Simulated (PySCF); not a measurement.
Gas-phase reaction: 4 AlH3 + O2 → 2 Al2O + 6 H2

Energies from PySCF, thermal terms from the rigid-rotor harmonic-oscillator model, ideal gas at 1 bar. † marks an energy on the PBE0/def2-TZVP geometry and frequencies. MP2 and CCSD(T) freeze the core. Open shells (unrestricted): O2 (multiplicity 3); the rest are closed-shell singlets. B3LYP is the form with VWN-RPA correlation. AlH3: computed as isolated molecules; such fragments, hydroxides, amides, oligomers or adducts are transient or little studied in the gas. MP2 isn't extrapolated to the basis-set limit. CCSD(T) isn't extrapolated to the basis-set limit.

| level | ΔH°(298 K), kJ |
|---|---|
| B3LYP/def2-TZVP† | -755 |
| BLYP/def2-TZVP† | (withheld) |
| CCSD(T)/def2-TZVPP† | (withheld) |
| HF/def2-TZVP† | -617 |
| MP2/def2-TZVPP† | -811 |

Question: Some entries are withheld; supply them.

Answer: 
- BLYP/def2-TZVP†, ΔH°(298 K), kJ: -785
- CCSD(T)/def2-TZVPP†, ΔH°(298 K), kJ: -781
